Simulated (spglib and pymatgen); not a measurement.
**Pb$_{2}$ClOF in Cmme**

Space group Cmme (No. 67); a = 5.8302 Å, b = 12.8200 Å, c = 5.8688 Å, α = β = γ = 90.00°

| atom | site | symmetry | x | y | z |
|---|---|---|---|---|---|
| Pb | 8m | m.. | 0.0000 | 0.6023 | 0.2188 |
| Cl | 4g | mm2 | 0.0000 | 0.2500 | 0.2135 |
| O | 4a | 222 | 0.2500 | 0.0000 | 0.0000 |
| F | 4b | 222 | 0.2500 | 0.5000 | 0.5000 |

Question: Do the factor-group analysis of the Γ-point phonons.

Answer: Point group mmm, 10 atoms in the primitive cell, 30 modes. Γ = 3Ag + 3B1g + 4B2g + 5B3g + Au + 5B1u + 5B2u + 4B3u. Acoustic: B1u + B2u + B3u. IR active: 4B1u + 4B2u + 3B3u. Raman active: 3Ag + 3B1g + 4B2g + 5B3g. Silent: Au. (Labels as in phonopy's character tables, standard setting.)

The structure is the DFT-relaxed one (GGA, GGA+U or r2SCAN) of Materials Project entry mp-23104. By spglib and pymatgen, symprec 0.01 Å.
